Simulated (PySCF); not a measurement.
Gas-phase reaction: (CH3)2Si + 4 CH2Cl + SiCl2 ⇌ 2 SiCl3 + 2 C3H7 (i-propyl)

Energies from PySCF (xtb for GFN2), thermal terms from the rigid-rotor harmonic-oscillator model, ideal gas at 1 bar. † marks an energy on the PBE0/def2-TZVP geometry and frequencies; other levels use their own. Open shells (unrestricted): CH2Cl (multiplicity 2), SiCl3 (multiplicity 2), C3H7 (i-propyl) (multiplicity 2); the rest are closed-shell singlets. GFN2 has no spin-polarisation term. No R ln 2 is added for the mirror-image form of (CH3)2Si. (CH3)2Si, CH2Cl: computed as isolated molecules; such fragments, hydroxides, amides, oligomers or adducts are transient or little studied in the gas. The harmonic model lacks anharmonicity and excited electronic states, which grow with temperature; levels with a mode under 35 cm⁻¹ are left out. Internal rotation in (CH3)2Si, C3H7 (i-propyl) is treated as a harmonic vibration of one conformer, which makes the entropy rough.

ΔH° and ΔS° at 298 K: BLYP/def2-TZVP† -819 kJ, -337 J/K; GFN2-xTB -913 kJ, -339 J/K; HF/def2-TZVP† -873 kJ, -337 J/K.

### Question
With the heat capacities included, give log10 K (1 bar) at 800, 1200, 1400, 1600, 2000 K from BLYP/def2-TZVP†, GFN2-xTB, HF/def2-TZVP†.

### Answer
```csv
T (K),BLYP/def2-TZVP†,GFN2-xTB,HF/def2-TZVP†
800,35.7,41.7,39.1
1200,17.8,21.8,20.1
1400,12.8,16.2,14.8
1600,9.0,12.0,10.8
2000,3.8,6.2,5.2
```
